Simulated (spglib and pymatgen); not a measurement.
Space group R-3m, hexagonal axes (No. 166); a = b = 5.277 Å, c = 12.822 Å, α = β = 90.00°, γ = 120.00°

```csv
atom,site,symmetry,x,y,z
Y,6c,3m,0.0000,0.0000,0.1244
Co,3b,-3m,0.0000,0.0000,0.5000
Ru,9e,.2/m,0.0000,0.5000,0.0000
```

All Ru atoms are moved by 0.15 Å along [111], the rest is kept.

Problem. Give the symmetry of the changed crystal and its independent sites.

Solution. Triclinic, point group 1 (order 1, from 12), Pearson symbol aP6. (No energy is implied.) Sites in one of the equivalent settings:

Space group P1 (No. 1); a = 5.2488 Å, b = 5.2488 Å, c = 5.2488 Å, α = 60.36°, β = 60.36°, γ = 60.36°

```csv
atom,site,symmetry,x,y,z
Y,1a,1,0.8756,0.8756,0.8756
Y,1a,1,0.1244,0.1244,0.1244
Co,1a,1,0.5000,0.5000,0.5000
Ru,1a,1,0.9892,0.4784,0.5000
Ru,1a,1,0.4892,0.4784,0.0000
Ru,1a,1,0.4892,0.9784,0.5000
```

Coordinates from mp-1216066 of the Materials Project (computed, not measured). By spglib and pymatgen, symprec 0.01 Å.
